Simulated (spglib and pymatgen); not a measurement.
Simulated powder pattern, Cu Kα1, λ = 1.54056 Å (kinematic, ideal powder, no thermal factors, no anomalous dispersion; the 14 strongest lines at most, above 1 %, up to 2θ = 90°):

```json
[
 {"2θ (°)": "10.62", "I/Imax (%)": "58"},
 {"2θ (°)": "15.04", "I/Imax (%)": "32"},
 {"2θ (°)": "17.86", "I/Imax (%)": "100"},
 {"2θ (°)": "23.43", "I/Imax (%)": "54"},
 {"2θ (°)": "23.89", "I/Imax (%)": "51"},
 {"2θ (°)": "27.96", "I/Imax (%)": "70"},
 {"2θ (°)": "31.90", "I/Imax (%)": "80"},
 {"2θ (°)": "32.70", "I/Imax (%)": "50"},
 {"2θ (°)": "34.04", "I/Imax (%)": "38"},
 {"2θ (°)": "35.44", "I/Imax (%)": "65"},
 {"2θ (°)": "40.90", "I/Imax (%)": "29"},
 {"2θ (°)": "41.74", "I/Imax (%)": "43"},
 {"2θ (°)": "47.92", "I/Imax (%)": "48"},
 {"2θ (°)": "49.96", "I/Imax (%)": "40"}
]
```

Q: Which structure gives this pattern?
(A) Na5Sm4Si4O16F, I-4 (No. 82), a = b = 11.9057 Å, c = 5.4896 Å, α = β = γ = 90.00°
(B) Na5Dy4Si4O16F, I-4 (No. 82), a = b = 11.6823 Å, c = 5.4366 Å, α = β = γ = 90.00°
(C) Na5Eu4Si4O16F, I-4 (No. 82), a = b = 11.7680 Å, c = 5.4723 Å, α = β = γ = 90.00°
(D) Na5Pr4Si4O16F, I-4 (No. 82), a = b = 12.1268 Å, c = 5.5230 Å, α = β = γ = 90.00°

A: C, Na5Eu4Si4O16F, I-4 (No. 82), a = b = 11.7680 Å, c = 5.4723 Å, α = β = γ = 90.00°

Other candidates: Na5Pr4Si4O16F, DFT-relaxed, Materials Project mp-1192370; Na5Dy4Si4O16F, DFT-relaxed, Materials Project mp-1192543; Na5Sm4Si4O16F, DFT-relaxed, Materials Project mp-1192338.

The structure is the DFT-relaxed one (GGA, GGA+U or r2SCAN) of Materials Project entry mp-1192436. (spglib and pymatgen; tolerance 0.01 Å.)
